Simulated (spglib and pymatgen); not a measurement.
SrPPt in P-6m2

Space group P-6m2 (No. 187); a = b = 4.1052 Å, c = 4.5226 Å, α = β = 90.00°, γ = 120.00°

```
atom  site  symmetry       x       y       z
----  ----  --------  ------  ------  ------
Sr      1e      -6m2  0.6667  0.3333  0.0000
P       1d      -6m2  0.3333  0.6667  0.5000
Pt      1b      -6m2  0.0000  0.0000  0.5000
```

### Question
How many optical modes are there at Γ, of which symmetry, and which show in IR and Raman spectra?

### Answer
Point group -6m2, 3 atoms in the primitive cell, 9 modes. Γ = 3E' + 3A2''. Acoustic: E' + A2''. IR active: 2E' + 2A2''. Raman active: 2E'. Silent: none. (Labels as in phonopy's character tables, standard setting.)

Structure: Materials Project mp-1217967, relaxed with DFT. (spglib and pymatgen; tolerance 0.01 Å.)
